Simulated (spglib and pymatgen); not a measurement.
# LiGaBr$_{3}$ in P2₁/m

```cif
data_Br12Ga4Li4
_chemical_formula_sum 'Li4 Ga4 Br12'
_space_group_name_H-M_alt 'P21/m'
_space_group_IT_number 11
_space_group_name_Hall '-P 2yb'
_cell_length_a 6.59038
_cell_length_b 10.43679
_cell_length_c 7.98663
_cell_angle_alpha 90.000
_cell_angle_beta 93.488
_cell_angle_gamma 90.000
loop_
_atom_site_label
_atom_site_type_symbol
_atom_site_symmetry_multiplicity
_atom_site_Wyckoff_symbol
_atom_site_fract_x
_atom_site_fract_y
_atom_site_fract_z
_atom_site_occupancy
Li1 Li 2 c 0.00000 0.00000 0.50000 1
Li2 Li 2 b 0.50000 0.00000 0.00000 1
Ga1 Ga 2 e 0.02740 0.25000 0.03920 1
Ga2 Ga 2 e 0.13460 0.25000 0.75710 1
Br1 Br 4 f 0.33660 0.06900 0.68510 1
Br2 Br 2 e 0.66710 0.25000 0.06800 1
Br3 Br 4 f 0.17270 0.06860 0.19040 1
Br4 Br 2 e 0.13250 0.75000 0.46070 1
```

Q: Describe the stacking of atomic layers parallel to (001) and the surface mesh of an ideal cut.

A: Surface mesh 6.590 Å × 10.437 Å, angle 90.0°, area 68.78 Å². The stacking repeats (up to a lateral shift) every 7.972 Å. Layers (atoms within 0.1 Å grouped), per mesh:

```csv
layer,height (Å),atoms,gap to next (Å)
1,0.00,Br,0.31
2,0.31,Li2,0.31
3,0.63,Br,1.16
4,1.79,Br2,0.57
5,2.36,Ga,0.42
6,2.78,Br2,0.98
7,3.76,Br,0.23
8,3.99,Ga,0.31
9,4.30,Li2,0.31
10,4.61,Ga,0.23
11,4.84,Br,0.98
12,5.82,Br2,0.42
13,6.24,Ga,0.57
14,6.81,Br2,1.16
```

Coordinates from mp-28327 of the Materials Project (computed, not measured). Analysis: spglib and pymatgen, 0.01 Å.
